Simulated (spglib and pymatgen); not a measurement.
## Y₃Tm structure problem

```yaml
crystal:
  lattice:
    - [7.22734, 0.00000, 0.00000]
    - [-3.61367, 6.25906, 0.00000]
    - [0.00000, 0.00000, 5.82232]
  atoms:
    - { symbol: Y, position: [0.16782, 0.33564, 0.25000] }
    - { symbol: Y, position: [0.83218, 0.66436, 0.75000] }
    - { symbol: Y, position: [0.83218, 0.16782, 0.75000] }
    - { symbol: Y, position: [0.16782, 0.83218, 0.25000] }
    - { symbol: Y, position: [0.66436, 0.83218, 0.25000] }
    - { symbol: Y, position: [0.33564, 0.16782, 0.75000] }
    - { symbol: Tm, position: [0.33333, 0.66667, 0.75000] }
    - { symbol: Tm, position: [0.66667, 0.33333, 0.25000] }
```

Task: Give the reciprocal lattice vectors (with 2π) and the volume of the Brillouin zone.

Result: rows in 1/Å:
```
0.8694  0.5019  0.0000
0.0000  1.0039  0.0000
0.0000  0.0000  1.0792
```

Zone volume 0.9418 Å⁻³.

Task: Reduce the Γ-centred 7×7×8 Monkhorst–Pack mesh by symmetry and time reversal: how many points are left?

Result: 40 of 392.

Task: Which high-symmetry points and path would a band plot use?

Result: This is not unique; one that fits is the path of Hinuma et al. (seekpath, lattice type hP2): Γ–M, M–K, K–Γ, Γ–A, A–L, L–H, H–A, L–M, H–K.

```csv
point,k1,k2,k3
Γ,0.0000,0.0000,0.0000
M,0.5000,0.0000,0.0000
K,0.3333,0.3333,0.0000
A,0.0000,0.0000,0.5000
L,0.5000,0.0000,0.5000
H,0.3333,0.3333,0.5000
```

The structure is the DFT-relaxed one (GGA, GGA+U or r2SCAN) of Materials Project entry mp-981249. (spglib and pymatgen; tolerance 0.01 Å.)
